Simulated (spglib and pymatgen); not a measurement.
The cell below is in an arbitrary setting: basis, origin, orientation and order of atoms are not standard.

```yaml
crystal:
  lattice:
    - [-8.07579, 6.78028, 2.05508]
    - [0.24711, -0.97540, 4.18916]
    - [-0.26974, 5.71545, -0.86874]
  atoms:
    - { symbol: Co, position: [0.54443, 0.41713, 0.71082] }
    - { symbol: Co, position: [0.04443, 0.91713, 0.71082] }
    - { symbol: Ge, position: [0.99832, 0.37102, 0.61860] }
    - { symbol: Ge, position: [0.24832, 0.62102, 0.11860] }
    - { symbol: Ge, position: [0.16018, 0.03288, 0.94233] }
    - { symbol: Ge, position: [0.49832, 0.87102, 0.61860] }
    - { symbol: Ge, position: [0.74832, 0.12102, 0.11860] }
    - { symbol: Ge, position: [0.66018, 0.53288, 0.94233] }
    - { symbol: Pr, position: [0.37746, 0.25016, 0.37689] }
    - { symbol: Pr, position: [0.87746, 0.75016, 0.37689] }
```

**Question.** Determine the space group and list the independent atoms.

**Answer.** Tetragonal, point group 4mm, Pearson symbol tI10; the primitive cell holds 5 atoms. Sites, in one of the equivalent choices of origin:

Space group I4mm (No. 107); a = 4.308 Å, b = 4.308 Å, c = 9.841 Å, α = 90.00°, β = 90.00°, γ = 90.00°

| atom | site | symmetry | x | y | z |
|---|---|---|---|---|---|
| Pr | 2a | 4mm | 0.0000 | 0.0000 | 0.4324 |
| Co | 2a | 4mm | 0.0000 | 0.0000 | 0.7663 |
| Ge | 4b | 2mm. | 0.0000 | 0.5000 | 0.1741 |
| Ge | 2a | 4mm | 0.0000 | 0.0000 | 0.9978 |

Structure: Materials Project mp-13125, relaxed with DFT. Worked out with spglib and pymatgen to 0.01 Å.
